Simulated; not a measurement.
**AlInSe2 (Cm): refractive index against wavelength**

The refractive index of AlInSe2 (Cm) along x below the direct gap (2.04 eV on the mesh) is read from one computed spectrum, n = √(Re ε). x, y and z are the Cartesian axes of the input cell.

Cell: a, b, c = 5.711, 5.711, 6.665 Å (primitive vectors), 4 atoms.

Method: PBE, independent particles, k-mesh 10×10×6 with interpolation inside its cells, Gaussian parameter 0.1 eV.

Launch of the response step: `dft run input.yaml --threads 4 --pin off --max-ram 8192MiB --backend cpu --events-out ev --progress --plain --runs-dir out`. The run took 4.0 min, on 4 threads of Arm Neoverse V1, with other jobs on the host.

```tsv
wavelength (nm)	photon energy E (eV)	n
3000	0.413	2.6959
2000	0.620	2.7134
1550	0.800	2.7352
1310	0.946	2.7582
1064	1.165	2.8030
850	1.459	?
```

In the single-oscillator model n² − 1 = E₀E_d/(E₀² − E²), so 1/(n² − 1) = E₀/E_d − E²/(E₀E_d) is linear in E².

Working, on the rows shown:

| x = E² (eV²) | y = 1/(n² − 1) |
| --- | --- |
| 0.170801 | 0.159544 |
| 0.384302 | 0.15717 |
| 0.639837 | 0.15429 |
| 0.895757 | 0.151339 |
| 1.35784 | 0.14584 |

Means: x̄ = 0.68971, ȳ = 0.15364. Σ(x − x̄)(y − ȳ) = -0.009859, Σ(x − x̄)² = 0.8539. Slope = -0.009859 / 0.8539 = -0.01155; intercept = ȳ − slope · x̄ = 0.1616. Turned back into n, the line misses the rows shown by at most 0.00069.

Fill in the last column of the withheld row.

At x = 2.1276 the line gives y = 0.13703, that is 2.8805. The run gave 2.8896, so the extrapolation is off by 0.0091, 5 % of the range in the table.

Refitted with all rows, the slope is -0.012 and the intercept 0.16186. These give E₀ = √(intercept/−slope) = 3.67 eV and E_d = E₀/intercept = 22.7 eV; E₀ is 1.8 times the direct gap. The electronic limit at long wavelengths, without lattice vibrations, is n = √(1 + 1/intercept) = 2.679. The structure is a model and need not exist. Excitons are left out and so are local fields; PBE gaps are as a rule too small. Spin-orbit coupling is left out.

[Logs are printed without paths, hosts, clocks, repeated set-up lines and the standing remarks that a program may print on its own settings, such as how far it seeks lower states.]
